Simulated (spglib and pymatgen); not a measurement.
Simulated powder pattern, Fe Kα, λ = 1.93735 Å (kinematic, ideal powder, no thermal factors, no anomalous dispersion; the 14 strongest lines at most, above 1 %, up to 2θ = 90°):

| 2θ (°) | I/Imax (%) |
|---|---|
| 26.25 | 16 |
| 34.65 | 100 |
| 38.97 | 4.3 |
| 45.31 | 100 |
| 47.60 | 79 |
| 53.12 | 34 |
| 54.03 | 28 |
| 67.81 | 30 |
| 68.60 | 1.8 |
| 73.10 | 49 |
| 76.74 | 20 |
| 83.69 | 25 |
| 89.61 | 3.2 |

### Question
To which candidate does the pattern belong?
A. La(Al5Ru)2, Cmcm (No. 63), a = 9.1006 Å, b = 10.2886 Å, c = 9.1675 Å, α = β = γ = 90.00°
B. LaAlNi, Pnma (No. 62), a = 7.1603 Å, b = 4.1958 Å, c = 15.8812 Å, α = β = γ = 90.00°
C. La2Al3Ge4, Cmce (No. 64), a = 6.0775 Å, b = 15.2441 Å, c = 8.0711 Å, α = β = γ = 90.00°
D. LaAl2Ag3, P6/mmm (No. 191), a = b = 5.8082 Å, c = 4.2653 Å, α = β = 90.00°, γ = 120.00°

### Answer
D, LaAl2Ag3, P6/mmm (No. 191), a = b = 5.8082 Å, c = 4.2653 Å, α = β = 90.00°, γ = 120.00°

Other candidates: La(Al5Ru)2, DFT-relaxed, Materials Project mp-1211269; La2Al3Ge4, DFT-relaxed, Materials Project mp-669456; LaAlNi, DFT-relaxed, Materials Project mp-1211364.

Structure: Materials Project mp-16766, relaxed with DFT. (spglib and pymatgen; tolerance 0.01 Å.)
